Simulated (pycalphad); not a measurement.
Computed with pycalphad from the COST 507 light-alloy database (1999), at 1 atm. The data set is of 1999 and partly superseded. Amounts are mole fractions of atoms.

Give the equilibrium state of Mg-12.44Al-2.14Cu (wt.%) at 400 K.

hcp, fraction 0.764, with 1.5 Al, <0.01 Cu wt.%; ALMG_GAMMA, fraction 0.153, with 44.0 Al, no Cu wt.%; TAU, fraction 0.083, with 45.6 Al, 21.7 Cu wt.%.

Give the equilibrium state of Mg-12.44Al-2.14Cu (wt.%) at 800 K.

hcp, fraction 0.533, with 5.6 Al, <0.01 Cu wt.%; liquid, fraction 0.467, with 19.9 Al, 4.5 Cu wt.%.

Database names, with the compositions (at.%) that they take in these runs: TAU: Al 48-50 Mg 40-43 Cu 9; ALMG_GAMMA: Mg 59 Al 41. An entry "none" or "no" means that the model of the phase leaves that element out.
